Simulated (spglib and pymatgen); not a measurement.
Space group I-43m (No. 217); a = b = c = 11.1923 Å, α = β = γ = 90.00°

```csv
atom,site,symmetry,x,y,z
Ho,2a,-43m,0.0000,0.0000,0.0000
Ho,8c,.3m,0.3144,0.3144,0.3144
Mg,24g,..m,0.0351,0.3569,0.3569
Mg,24g,..m,0.0905,0.0905,0.2816
```

Problem. Do the factor-group analysis of the Γ-point phonons.

Solution. Point group -43m, 29 atoms in the primitive cell, 87 modes. Γ = 5A1 + 2A2 + 7E + 9T1 + 13T2. Acoustic: T2. IR active: 12T2. Raman active: 5A1 + 7E + 12T2. Silent: 2A2 + 9T1. (Labels as in phonopy's character tables, standard setting.)

The structure is the DFT-relaxed one (GGA, GGA+U or r2SCAN) of Materials Project entry mp-1192487. Worked out with spglib and pymatgen to 0.01 Å.
